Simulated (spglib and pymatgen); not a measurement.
Space group Pnma (No. 62); a = 13.554 Å, b = 4.117 Å, c = 12.207 Å, α = β = γ = 90.00°

```csv
atom,site,symmetry,x,y,z
Gd,4c,.m.,0.0216,0.2500,0.8787
Gd,4c,.m.,0.1887,0.2500,0.1489
Gd,4c,.m.,0.1050,0.7500,0.3861
Te,4c,.m.,0.2720,0.2500,0.4280
Te,4c,.m.,0.4341,0.2500,0.1523
N,4c,.m.,0.1303,0.7500,0.2111
O,4c,.m.,0.0405,0.2500,0.0670
```

Question: Describe the stacking of atomic layers parallel to (010) and the surface mesh of an ideal cut.

Answer: Surface mesh 12.207 Å × 13.554 Å, angle 90.0°, area 165.46 Å². The stacking repeats (up to a lateral shift) every 4.117 Å. Layers (atoms within 0.1 Å grouped), per mesh:

| layer | height (Å) | atoms | gap to next (Å) |
|---|---|---|---|
| 1 | 0.00 | Gd6 N2 O2 Te4 | 2.06 |
| 2 | 2.06 | Gd6 N2 O2 Te4 | 2.06 |

Structure: Materials Project mp-1194646, relaxed with DFT. Worked out with spglib and pymatgen to 0.01 Å.
